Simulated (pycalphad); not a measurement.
CALPHAD calculation (pycalphad, COST 507 light-alloy database (1999)), 1 atm. The data set is of 1999 and partly superseded. The system is extrapolated from its subsystems; higher-order compounds may be missing. Amounts are mole fractions of atoms.

Give the equilibrium state of Mg-5.692Al-24.41Cu-1.348Zn (wt.%) at 475 K.

HCP_A3, fraction 0.733, with 0.02 Al, <0.01 Cu, 0.35 Zn wt.%; LAVES_C15, fraction 0.267, with 14.7 Al, 63.1 Cu, 2.9 Zn wt.%.

Give the equilibrium state of Mg-5.692Al-24.41Cu-1.348Zn (wt.%) at 775 K.

HCP_A3, fraction 0.714, with 0.41 Al, 0.07 Cu, 0.62 Zn wt.%; LAVES_C15, fraction 0.255, with 14.5 Al, 64.0 Cu, 2.0 Zn wt.%; LIQUID, fraction 0.031, with 2.8 Al, 24.8 Cu, 7.2 Zn wt.%.

Database names, with the compositions (at.%) that they take in these runs: LAVES_C15: Cu 30-43 Zn 1-36 Mg 33 Al 1-23. HCP_A3 is hcp.
